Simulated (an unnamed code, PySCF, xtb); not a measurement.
Dissociation curve of PH, triplet.

- UKS-PBE = unrestricted PBE/cc-pVTZ run with PySCF 2.14.0
- GFN1-xTB (xtb)
- ROCCSDT = CCSDT on ROHF/cc-pVTZ, frozen core run with the unnamed code
- MRCISD+Q = FIC MRCISD+Q on CASSCF(6,5)/cc-pVTZ, frozen core run with the unnamed code

Energies relative to the lowest point of each curve near equilibrium, in mEh:

```csv
R / Å,UKS-PBE,GFN1-xTB,ROCCSDT
1.06,100.5,94.6,97.2
1.13,58.5,50.5,55.7
1.22,25.1,19.0,23.0
1.27,13.8,9.4,12.2
1.33,5.3,2.9,4.3
1.39,1.0,0.2,0.6
1.43,0.0,0.0,0.0
1.48,0.4,1.1,0.9
1.51,1.3,2.3,2.1
1.54,2.7,4.0,3.7
1.64,9.8,11.7,11.5
1.74,19.3,22.2,21.6
```

Question: Predict the corresponding MRCISD+Q column.

Answer: 1.06: 98.0; 1.13: 56.4; 1.22: 23.7; 1.27: 12.8; 1.33: 4.8; 1.39: 0.8; 1.43: 0.0; 1.48: 0.9; 1.51: 2.1; 1.54: 3.8; 1.64: 11.6; 1.74: 21.7 (mEh).

The scan ran from 1.06 to 5.61 Å; beyond the distances shown one of the unrestricted levels run for this scan, shown here or not, changes its spin distribution in one step.
